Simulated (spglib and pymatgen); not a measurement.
Simulated powder pattern, Co Kα, λ = 1.79026 Å (kinematic, ideal powder, no thermal factors, no anomalous dispersion; the 14 strongest lines at most, above 1 %, up to 2θ = 90°):

```csv
2θ (°),I/Imax (%)
20.85,12
27.34,54
40.77,38
41.93,100
42.44,18
51.77,37
56.81,7.3
59.53,14
60.31,11
67.90,18
69.10,18
76.25,12
77.30,20
83.45,9.6
```

Q: Pick the candidate that matches the pattern.
A) Nd2Fe3CoSi4, P-4m2 (No. 115), a = b = 3.9955 Å, c = 9.7703 Å, α = β = γ = 90.00°
B) NdFeSi2Os, I-4m2 (No. 119), a = b = 4.1008 Å, c = 9.8922 Å, α = β = γ = 90.00°
C) Nd2MnFe3Si4, P-4m2 (No. 115), a = b = 3.9961 Å, c = 10.0046 Å, α = β = γ = 90.00°
D) Nd2Mn3FeSi4, P-4m2 (No. 115), a = b = 3.9572 Å, c = 10.4473 Å, α = β = γ = 90.00°

A: B, NdFeSi2Os, I-4m2 (No. 119), a = b = 4.1008 Å, c = 9.8922 Å, α = β = γ = 90.00°

Other candidates: Nd2Mn3FeSi4, DFT-relaxed, Materials Project mp-1220287; Nd2MnFe3Si4, DFT-relaxed, Materials Project mp-1220437; Nd2Fe3CoSi4, DFT-relaxed, Materials Project mp-1220405.

Structure: Materials Project mp-1220162, relaxed with DFT. By spglib and pymatgen, symprec 0.01 Å.
